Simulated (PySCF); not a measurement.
Gas-phase reaction: Si2H6 + 6 SiHCl3 = 4 H3SiSiCl3 + 3 Cl2

Computed with PySCF and rigid-rotor harmonic-oscillator thermochemistry at 1 bar. † marks an energy on the PBE0/def2-TZVP geometry and frequencies; other levels use their own. 6-31G* has spherical d functions here. All species are closed-shell singlets. B3LYP is the form with VWN-RPA correlation. H3SiSiCl3: computed as isolated molecules; such fragments, hydroxides, amides, oligomers or adducts are transient or little studied in the gas. The harmonic model lacks anharmonicity and excited electronic states, which grow with temperature; levels with a mode under 35 cm⁻¹ are left out. Internal rotation in Si2H6, H3SiSiCl3 is treated as a harmonic vibration of one conformer, which makes the entropy rough.

ΔH° and ΔS° at 298 K: B3LYP/6-31G* 1018 kJ, 9 J/K; HF/6-31G* 1148 kJ, 4 J/K; M06-2X/def2-TZVP† 1082 kJ, 14 J/K; PBE/def2-SVP 997 kJ, 14 J/K.

Task: With the heat capacities included, give log10 K (1 bar) at 600, 1200, 1600, 1800, 2500 K from B3LYP/6-31G*, HF/6-31G*, M06-2X/def2-TZVP†, PBE/def2-SVP.

Result: 
| T (K) | B3LYP/6-31G* | HF/6-31G* | M06-2X/def2-TZVP† | PBE/def2-SVP |
|---|---|---|---|---|
| 600 | -87.9 | -99.4 | -93.2 | -85.8 |
| 1200 | -43.0 | -48.9 | -45.5 | -41.8 |
| 1600 | -31.7 | -36.1 | -33.5 | -30.7 |
| 1800 | -27.9 | -31.9 | -29.5 | -27.0 |
| 2500 | -19.4 | -22.3 | -20.4 | -18.6 |
